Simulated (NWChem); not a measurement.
## Atomisation of C$_{3}$H$_{5}$FOSi

```xyz
11

F     -1.1997     1.8278    -0.4948
C     -0.9864     0.5505    -0.1981
C     -1.4668    -0.6564    -0.5761
O     -0.6150    -1.4137     0.2440
C      0.0059    -0.1431     0.6982
Si     1.8432    -0.1479     0.1655
H     -2.1975    -1.1262    -1.2464
H     -0.1397    -0.0179     1.7931
H      2.4536     1.1918     0.4766
H      2.5810    -1.2122     0.9272
H      1.8989    -0.4122    -1.3097
```
Charge 0, spin multiplicity 1.

All runs are NWChem calculations. The geometry was optimised at PBE/def2-SVP, with no frequency check, so it may be a saddle point. It is one conformer; others weren't searched.

Basis set: def2-SVP. The atomisation energy is electronic alone: no zero-point, thermal, spin-orbit or counterpoise terms. No value is extrapolated to the basis-set limit. Free atoms are single determinants with multiplicities F 2, C 3, O 3, Si 3, H 2.

B3LYP has NWChem's definition, with VWN1-RPA local correlation. The structure started from a generated list of species. The stability of the SCF solutions was not checked.

One of these methods gave an atomisation energy of 1023.1 kcal/mol. Which?
A) LC-wPBE (omega 0.3 per bohr)
B) BLYP
C) PBE0
D) B3LYP

C, PBE0. The others give 1015.5 (BLYP), 1010.3 (B3LYP), 1038.0 (LC-wPBE (omega 0.3 per bohr)).
